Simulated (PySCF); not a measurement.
Gas-phase reaction: BF(OH)2 + 3 BF3.H2O + BH ⇌ 5 BF2OH + 4 H

Computed with PySCF and rigid-rotor harmonic-oscillator thermochemistry at 1 bar. † marks an energy on the PBE0/def2-TZVP geometry and frequencies. Open shells (unrestricted): H (multiplicity 2); the rest are closed-shell singlets. Adducts (BF3.H2O) have no counterpoise correction, and HF, PBE, BLYP, B3LYP and PBE0 lack dispersion. BF(OH)2, BF3.H2O, BF2OH: computed as isolated molecules; such fragments, hydroxides, amides, oligomers or adducts are transient or little studied in the gas.

r2SCAN/def2-TZVP† gives ΔH°(298 K) = 164 kJ.

Q: What do PBE0/def2-QZVP†, PBE0/def2-SVP†, BLYP/def2-TZVP† give?

A: PBE0/def2-QZVP†: 158 kJ; PBE0/def2-SVP†: 162 kJ; BLYP/def2-TZVP†: 153 kJ. For scale, ΔH°(298 K) is 164 kJ at this level, 210 kJ at ωB97M-V/def2-TZVP†, and runs from -31 to 351 kJ over the 19 levels computed.
